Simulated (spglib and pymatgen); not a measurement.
Space group I4/mmm (No. 139); a = 4.330 Å, b = 4.330 Å, c = 10.443 Å, α = 90.00°, β = 90.00°, γ = 90.00°

```tsv
atom	site	symmetry	x	y	z
La	2a	4/mmm	0.0000	0.0000	0.0000
As	4e	4mm	0.0000	0.0000	0.3796
Pd	4d	-4m2	0.0000	0.5000	0.2500
```

Generate every atomic position in the conventional cell.

10 atoms, in fractional coordinates:

```csv
atom,x,y,z
La,0.0000,0.0000,0.0000
La,0.5000,0.5000,0.5000
As,0.0000,0.0000,0.3796
As,0.0000,0.0000,0.6204
As,0.5000,0.5000,0.1204
As,0.5000,0.5000,0.8796
Pd,0.0000,0.5000,0.2500
Pd,0.0000,0.5000,0.7500
Pd,0.5000,0.0000,0.2500
Pd,0.5000,0.0000,0.7500
```

Structure: Materials Project mp-571434, relaxed with DFT. By spglib and pymatgen, symprec 0.01 Å.
